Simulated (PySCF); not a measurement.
Gas-phase reaction: SiCl₃F + F = SiCl₂F₂ + Cl

Energies from PySCF (xtb for GFN2), thermal terms from the rigid-rotor harmonic-oscillator model, ideal gas at 1 bar. † marks an energy on the PBE0/def2-TZVP geometry and frequencies; other levels use their own. Open shells (unrestricted): F (multiplicity 2, electronic degeneracy 6), Cl (multiplicity 2, electronic degeneracy 6); the rest are closed-shell singlets. GFN2 has no spin-polarisation term. Spin-orbit splitting is ignored; it lowers the true energy and changes the entropy of F, Cl. B3LYP is the form with VWN-RPA correlation. The harmonic model lacks anharmonicity and excited electronic states, which grow with temperature; levels with a mode under 35 cm⁻¹ are left out.

ΔH° and ΔS° at 298 K: B3LYP/def2-TZVP† -197 kJ, -1 J/K; GFN2-xTB -168 kJ, -1 J/K; HF/def2-TZVP† -149 kJ, -1 J/K.

Q: With the heat capacities included, give log10 K (1 bar) at 800, 1200, 1600, 2000, 2500 K from B3LYP/def2-TZVP†, GFN2-xTB, HF/def2-TZVP†.

A: 
```
T (K)  B3LYP/def2-TZVP†  GFN2-xTB  HF/def2-TZVP†
-----  ----------------  --------  -------------
800                12.8      10.9            9.6
1200                8.4       7.2            6.3
1600                6.3       5.3            4.7
2000                5.0       4.2            3.7
2500                3.9       3.3            2.9
```
